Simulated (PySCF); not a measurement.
Delta-SCF ions had no search for a lower state. Excitations are Tamm–Dancoff values on a coarser integration grid. The basis has no diffuse functions, so Rydberg states are missing or too high.

Z-matrix (Å, degrees):
```
Ge
H 1 1.5545
H 1 1.5546 2 107.62
Ge 1 2.4427 2 109.23 3 -118.32
H 4 1.5543 1 109.45 2 -64.00
H 4 1.5544 5 107.71 1 118.72
Ge 1 2.4450 2 109.30 3 118.88
H 7 1.5522 1 109.26 2 60.40
H 7 1.5523 8 108.41 1 -119.26
Ge 7 2.4394 8 109.51 9 -119.60
F 10 1.7703 7 108.38 8 56.28
H 10 1.5542 11 106.00 7 121.01
H 10 1.5543 12 110.82 11 -114.60
Ge 4 2.4451 5 109.57 6 119.17
H 14 1.5523 4 109.21 5 59.89
H 14 1.5524 15 108.35 4 -118.87
Ge 14 2.4392 15 109.55 16 -119.29
F 17 1.7704 14 108.20 15 59.68
H 17 1.5542 18 106.01 14 121.14
H 17 1.5542 19 110.84 18 -114.59
```
Charge 0, multiplicity 1.

Question: What brightest of the four lowest singlets (TDA), vertical ionisation energy (Delta-SCF) and S1 oscillator strength does PBE-D3(BJ)/def2-TZVP // PBE-D3(BJ)/def2-SVP (PySCF) give?

Answer: 
The brightest of the four lowest singlets (TDA) is 4.73 eV and the vertical ionisation energy (Delta-SCF) is 8.46 eV. The S1 oscillator strength comes out as 1.08.
